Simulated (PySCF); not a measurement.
Computed shifts of a molecule C3H6O2Si, PBE0/pcSseg-1 run with PySCF, GIAO, gas phase, atoms alike by connectivity averaged where their shifts nearly agree, in ppm (number of nuclei): ¹³C: 178.1 (1), 112.6 (1), 59.4 (1). ²⁹Si: -69.1 (1). ¹H: 6.83 (1), 4.25 (3), 3.76 (2). References: ¹³C against TMS (σ = 186.3 ppm); ¹⁷O against H2O (σ = 334.2 ppm); ²⁹Si against TMS (σ = 352.7 ppm); ¹H against TMS (σ = 31.56 ppm), references at their B3LYP-D3(BJ)/def2-TZVP geometries, non-relativistic. Geometry: PBE0-D3(BJ)/def2-SVP. Other conformers were not sampled.

Problem. Pick the molecule that these values belong to.
A) [SiH3]C=C1OCO1
B) O=C1CC[SiH2]O1
C) C[SiH]1OC=CO1
D) C=C1OC([SiH3])O1

Solution. D, C=C1OC([SiH3])O1
